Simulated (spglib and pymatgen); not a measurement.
```cif
data_H24Na8Pt4
_chemical_formula_sum 'Na8 H24 Pt4'
_space_group_name_H-M_alt 'Fm-3m'
_space_group_IT_number 225
_space_group_name_Hall '-F 4 2 3'
_cell_length_a 7.25863
_cell_length_b 7.25863
_cell_length_c 7.25863
_cell_angle_alpha 90.000
_cell_angle_beta 90.000
_cell_angle_gamma 90.000
loop_
_atom_site_label
_atom_site_type_symbol
_atom_site_symmetry_multiplicity
_atom_site_Wyckoff_symbol
_atom_site_fract_x
_atom_site_fract_y
_atom_site_fract_z
_atom_site_occupancy
Na1 Na 8 c 0.25000 0.25000 0.25000 1
H1 H 24 e 0.00000 0.00000 0.22554 1
Pt1 Pt 4 a 0.00000 0.00000 0.00000 1
```

### Question
List the strongest reflections for Co Kα radiation (λ = 1.79026 Å).

### Answer
Simulated powder pattern, Co Kα, λ = 1.79026 Å (kinematic, ideal powder, no thermal factors, no anomalous dispersion; the 30 strongest lines at most, above 1 %, up to 2θ = 90°):

```
2θ (°)  d (Å)  I/Imax (%)          hkl
------  -----  ----------  -----------
24.67   4.191         100        (111)
28.56   3.629          30        (200)
40.83   2.566          64        (220)
48.28   2.189          52        (311)
50.58   2.095         7.8        (222)
59.11   1.815          12        (400)
65.03   1.665          22        (331)
66.94   1.623          13        (420)
74.33   1.482          23        (422)
79.70   1.397          18  (511)+(333)
88.47   1.283         8.2        (440)
```

Coordinates from mp-690785 of the Materials Project (computed, not measured). By spglib and pymatgen, symprec 0.01 Å.
